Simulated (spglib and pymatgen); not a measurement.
## PrBS3 structure problem

Data:

```
CELL_PARAMETERS angstrom
      7.66743     0.00000     0.00000
      0.00000     6.02902     0.00000
      0.00000     0.00000     8.97747
ATOMIC_POSITIONS crystal
  Pr 0.88578 0.07166 0.43300
  Pr 0.11422 0.92834 0.93300
  Pr 0.61422 0.57166 0.93300
  Pr 0.38578 0.42834 0.43300
  B  0.85360 0.59626 0.60459
  B  0.14640 0.40374 0.10459
  B  0.64640 0.09626 0.10459
  B  0.35360 0.90374 0.60459
  S  0.82709 0.83508 0.72650
  S  0.17291 0.16492 0.22650
  S  0.67291 0.33508 0.22650
  S  0.32709 0.66492 0.72650
  S  0.20383 0.13373 0.63538
  S  0.79617 0.86627 0.13538
  S  0.29617 0.63373 0.13538
  S  0.70383 0.36627 0.63538
  S  0.99814 0.59535 0.44636
  S  0.00186 0.40465 0.94636
  S  0.50186 0.09535 0.94636
  S  0.49814 0.90465 0.44636
```

**Question.** Reduce this cell to its standard setting and name the space group.

**Answer.** Orthorhombic, point group mm2, Pearson symbol oP20; the primitive cell holds 20 atoms. Sites, in one of the equivalent choices of origin:

Space group Pna2₁ (No. 33); a = 7.667 Å, b = 6.029 Å, c = 8.977 Å, α = β = γ = 90.00°

| atom | site | symmetry | x | y | z |
|---|---|---|---|---|---|
| Pr | 4a | 1 | 0.3858 | 0.4283 | 0.4330 |
| B | 4a | 1 | 0.1464 | 0.4037 | 0.1046 |
| S | 4a | 1 | 0.1729 | 0.1649 | 0.2265 |
| S | 4a | 1 | 0.2038 | 0.1337 | 0.6354 |
| S | 4a | 1 | 0.0019 | 0.4047 | 0.9464 |

Coordinates from mp-862754 of the Materials Project (computed, not measured). Analysis: spglib and pymatgen, 0.01 Å.
